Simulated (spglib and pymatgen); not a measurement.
A powder of Ca3In is cubic.

Simulated powder pattern, Mo Kα, λ = 0.71073 Å (kinematic, ideal powder, no thermal factors, no anomalous dispersion; the 18 strongest lines at most, above 1 %, up to 2θ = 45°):

```tsv
2θ (°)	I/Imax (%)
8.75	19
10.10	10
14.31	100
16.79	12
17.54	3.7
20.28	19
22.13	5.9
22.71	5.5
24.91	41
26.45	4.8
28.84	13
30.19	4.8
30.63	2.9
32.33	17
35.52	4.1
38.47	19
39.53	3.0
43.87	8.9
```

Index the lines and give the lattice centring and cell parameters.

With 1/d² = (h² + k² + l²)/a², the values of sin²θ stand in the ratios 3 : 4 : 8 : 11 : 12 : 16 : 19 : 20 : 24 : 27 : 32 : 35 : 36 : 40 : 48 : 56 : 59 : 72. Centring F, a = b = c = 8.072 Å, α = β = γ = 90.00°. Lines: 8.75° (111), 10.10° (200), 14.31° (220), 16.79° (311), 17.54° (222), 20.28° (400), 22.13° (331), 22.71° (420), 24.91° (422), 26.45° (511)+(333), 28.84° (440), 30.19° (531), 30.63° (442)+(600), 32.33° (620), 35.52° (444), 38.47° (642), 39.53° (731)+(553), 43.87° (822)+(660). The structure behind the pattern has space group Fm-3m (No. 225); the lines alone need not fix it.

Coordinates from mp-20581 of the Materials Project (computed, not measured). Worked out with spglib and pymatgen to 0.01 Å.
